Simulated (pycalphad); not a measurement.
## Effect of Mn content in Al-Mn-Mg

All values are pycalphad results on the COST 507 light-alloy database (1999) (1 atm), not direct measurements. The data set is of 1999 and partly superseded. Phase fractions are per mole of atoms.

| alloy | liquidus (°C) | first solid | solidus (°C) | phases at 417 °C |
|---|---|---|---|---|
| Al-0.21Mn-9.14Mg (at.%) | 617 | fcc | 528 | fcc 0.99, AL6MN 0.01 |
| Al-0.42Mn-9.14Mg (at.%) | [?] | AL6MN | [?] | [?] |
| Al-0.83Mn-9.14Mg (at.%) | 666 | AL6MN | 523 | fcc 0.94, AL6MN 0.06 |
| Al-1.24Mn-9.14Mg (at.%) | 694 | AL4MN | 519 | fcc 0.91, AL6MN 0.09 |
| Al-1.66Mn-9.14Mg (at.%) | 720 | AL4MN | 515 | fcc 0.88, AL6MN 0.12 |
| Al-3.32Mn-9.14Mg (at.%) | 785 | AL4MN | 497 | fcc 0.77, AL6MN 0.23 |

Question: Fill in the missing entries.

Answer: 
- Al-0.42Mn-9.14Mg (at.%), liquidus (°C): 632
- Al-0.42Mn-9.14Mg (at.%), solidus (°C): 527
- Al-0.42Mn-9.14Mg (at.%), phases at 417 °C: fcc 0.97, AL6MN 0.03

Database names, with the compositions (at.%) that they take in these runs: AL6MN: Al 86 Mn 14; AL4MN: Al 80 Mn 20.
